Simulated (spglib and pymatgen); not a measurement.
SrTcN3 structure problem

```
CELL_PARAMETERS angstrom
      2.10573    -6.31182     0.00000
      2.10573     6.31182     0.00000
      0.00000     0.00000     5.76898
ATOMIC_POSITIONS crystal
  Sr 0.62922 0.37078 0.25000
  Sr 0.37078 0.62922 0.75000
  Tc 0.09512 0.90488 0.75000
  Tc 0.90488 0.09512 0.25000
  N  0.45400 0.84768 0.25000
  N  0.54600 0.15232 0.75000
  N  0.84768 0.45400 0.75000
  N  0.15232 0.54600 0.25000
  N  0.00000 0.00000 0.50000
  N  0.00000 0.00000 0.00000
```

Problem. Compute the reciprocal basis b1, b2, b3 (a_i·b_j = 2π δ_ij).

Solution. rows in 1/Å:
```
 1.4919  -0.4977   0.0000
 1.4919   0.4977   0.0000
 0.0000   0.0000   1.0891
```

Zone volume 1.618 Å⁻³.

Problem. How many irreducible k-points remain of a Γ-centred 6×6×4 mesh, with time reversal?

Solution. 39 of 144.

The structure is the DFT-relaxed one (GGA, GGA+U or r2SCAN) of Materials Project entry mp-989546. (spglib and pymatgen; tolerance 0.01 Å.)
